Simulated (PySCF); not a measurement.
Homolysis of single bonds, series CF3-X. Isolated molecules, 0 K electronic values unless said otherwise. One relaxed conformer stands for each flexible species; it need not be the lowest. Strings in code marks are SMILES.

Calculation: PBE-D3(BJ)/def2-TZVP // B3LYP-D3(BJ)/def2-TZVP (PySCF). 

```json
[
 {"species": "whole molecule (`CC(F)(F)F`)", "highest occupied spin orbital (eV)": "–", "dipole moment (D)": "2.20"},
 {"species": "radical fragment (`F[C](F)F`)", "highest occupied spin orbital (eV)": "-6.10", "dipole moment (D)": "0.13"},
 {"species": "radical fragment (`C[C](F)F`)", "highest occupied spin orbital (eV)": "?", "dipole moment (D)": "1.88"},
 {"species": "whole molecule (`FC(F)(F)F`)", "highest occupied spin orbital (eV)": "–", "dipole moment (D)": "0.00"},
 {"species": "radical fragment (`F[C](F)Cl`)", "highest occupied spin orbital (eV)": "-5.71", "dipole moment (D)": "0.27"},
 {"species": "whole molecule (`FC(F)(Br)F`)", "highest occupied spin orbital (eV)": "–", "dipole moment (D)": "?"},
 {"species": "whole molecule (`FC(I)(F)F`)", "highest occupied spin orbital (eV)": "–", "dipole moment (D)": "0.60"},
 {"species": "radical fragment (`F[C]([SiH3])F`)", "highest occupied spin orbital (eV)": "-4.70", "dipole moment (D)": "?"},
 {"species": "whole molecule (`FC(B)(F)F`)", "highest occupied spin orbital (eV)": "–", "dipole moment (D)": "1.67"},
 {"species": "radical fragment (`[GeH3]`)", "highest occupied spin orbital (eV)": "-5.24", "dipole moment (D)": "0.05"},
 {"species": "radical fragment (`[SeH]`)", "highest occupied spin orbital (eV)": "-5.80", "dipole moment (D)": "0.55"},
 {"species": "radical fragment (`F[C](F)[AlH2]` (F–C–Al–H torsion 0°))", "highest occupied spin orbital (eV)": "?", "dipole moment (D)": "–"}
]
```

Problem. Some entries are withheld; supply them.

Solution. 
- radical fragment (`C[C](F)F`), highest occupied spin orbital (eV): -4.78
- whole molecule (`FC(F)(Br)F`), dipole moment (D): 0.25
- radical fragment (`F[C]([SiH3])F`), dipole moment (D): 1.26
- radical fragment (`F[C](F)[AlH2]` (F–C–Al–H torsion 0°)), highest occupied spin orbital (eV): -5.04
